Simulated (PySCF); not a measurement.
Gas-phase reaction: 3 NH2 + 3 SiHF2 ⇌ 2 SiF3NH2 + H3SiNH2

Energies from PySCF (xtb for GFN2), thermal terms from the rigid-rotor harmonic-oscillator model, ideal gas at 1 bar. † marks an energy on the PBE0/def2-TZVP geometry and frequencies; other levels use their own. MP2 and CCSD(T) freeze the core. Open shells (unrestricted): NH2 (multiplicity 2), SiHF2 (multiplicity 2); the rest are closed-shell singlets. GFN2 has no spin-polarisation term. B3LYP is the form with VWN-RPA correlation. SiHF2, SiF3NH2, H3SiNH2: computed as isolated molecules; such fragments, hydroxides, amides, oligomers or adducts are transient or little studied in the gas. MP2 isn't extrapolated to the basis-set limit. CCSD(T) isn't extrapolated to the basis-set limit.

```tsv
level	ΔH°(298 K), kJ
B3LYP/def2-TZVP†	-1366
CCSD(T)/def2-SVP†	…
GFN2-xTB	-1635
MP2/def2-TZVPP†	-1500
PBE0/def2-QZVP†	…
```

Q: Fill in the missing entries.

A: 
- CCSD(T)/def2-SVP†, ΔH°(298 K), kJ: -1387
- PBE0/def2-QZVP†, ΔH°(298 K), kJ: -1393
